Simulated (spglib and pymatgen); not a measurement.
This cell was written in a non-standard basis with a shifted origin.

```cif
data_Ba4Pd4Si4
_chemical_formula_sum 'Ba4 Pd4 Si4'
_space_group_name_H-M_alt 'P 1'
_space_group_IT_number 1
_cell_length_a 6.71989
_cell_length_b 6.71989
_cell_length_c 9.50336
_cell_angle_alpha 90.000
_cell_angle_beta 135.000
_cell_angle_gamma 90.000
loop_
_space_group_symop_operation_xyz
  'x, y, z'
loop_
_atom_site_label
_atom_site_type_symbol
_atom_site_fract_x
_atom_site_fract_y
_atom_site_fract_z
_atom_site_occupancy
Ba1 Ba 0.78589 0.54995 0.53963 1
Ba2 Ba 0.74645 0.04995 0.76991 1
Ba3 Ba 0.01617 0.78023 0.26991 1
Ba4 Ba 0.51617 0.28023 0.03963 1
Pd1 Pd 0.20539 0.32048 0.49938 1
Pd2 Pd 0.51617 0.00970 0.31016 1
Pd3 Pd 0.32695 0.82048 0.81016 1
Pd4 Pd 0.01617 0.50970 0.99938 1
Si1 Si 0.01617 0.07016 0.55984 1
Si2 Si 0.32631 0.76002 0.05984 1
Si3 Si 0.51617 0.57016 0.74970 1
Si4 Si 0.20603 0.26002 0.24970 1
```

Task: What is the symmetry of this crystal? Give space group, standard cell and sites.

Result: Cubic, point group 23, Pearson symbol cP12; the primitive cell holds 12 atoms. Sites, in one of the equivalent choices of origin:

Space group P2₁3 (No. 198); a = 6.7199 Å, b = 6.7199 Å, c = 6.7199 Å, α = 90.00°, β = 90.00°, γ = 90.00°

```
atom  site  symmetry       x       y       z
----  ----  --------  ------  ------  ------
Ba      4a       .3.  0.1349  0.1349  0.1349
Si      4a       .3.  0.8449  0.8449  0.8449
Pd      4a       .3.  0.4054  0.4054  0.4054
```

The structure is the DFT-relaxed one (GGA, GGA+U or r2SCAN) of Materials Project entry mp-1102609. Analysis: spglib and pymatgen, 0.01 Å.
